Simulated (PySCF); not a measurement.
Gas-phase reaction: 3 SiO(OH)2 = 3 H2SiO + 2 O3

Energies from PySCF, thermal terms from the rigid-rotor harmonic-oscillator model, ideal gas at 1 bar. † marks an energy on the PBE0/def2-TZVP geometry and frequencies. CCSD(T) freezes the core. All species are closed-shell singlets. B3LYP is the form with VWN-RPA correlation. SiO(OH)2, H2SiO: computed as isolated molecules; such fragments, hydroxides, amides, oligomers or adducts are transient or little studied in the gas. CCSD(T) isn't extrapolated to the basis-set limit. Strong static correlation: O3. Warning, large T1 diagnostic: H2SiO, O3 (CCSD(T)/def2-SVP†).

LDA/def2-TZVP† gives ΔH°(298 K) = 2325 kJ.

Problem. What do BLYP/def2-TZVP†, CCSD(T)/def2-SVP†, B3LYP/def2-TZVP† give?

Solution. BLYP/def2-TZVP†: 2148 kJ; CCSD(T)/def2-SVP†: 2202 kJ; B3LYP/def2-TZVP†: 2331 kJ. For scale, ΔH°(298 K) is 2325 kJ at this level, 2445 kJ at ωB97M-V/def2-TZVP†, and runs from 2036 to 2744 kJ over the 20 levels computed.
